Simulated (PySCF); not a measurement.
C4H11O2Si, SMILES [CH2][Si](C)(OC)OC, multiplicity 2.

The structure is a stationary point at B3LYP-D3(BJ)/def2-SVP. The isomer is the one that the SMILES or the coordinates give; other isomers of the formula were not compared. The values are those of a single conformer.

All values below come from PBE0/def2-TZVP (PySCF).

Isolated molecule, no solvent.

| Quantity | Result |
|---|---|
| total energy | -598.67183 hartree |
| α spin, highest occupied and lowest empty level | -7.02 and 1.09 eV |
| β spin, highest occupied and lowest empty level | -7.79 and -2.28 eV |
| dipole moment | 1.49 D |
| quadrupole, principal values (traceless, Buckingham form, about the centre of nuclear charge) | -2.39, -1.02, 3.41 D·Å |
| ⟨S²⟩ | 0.754 (pure state 0.75) |
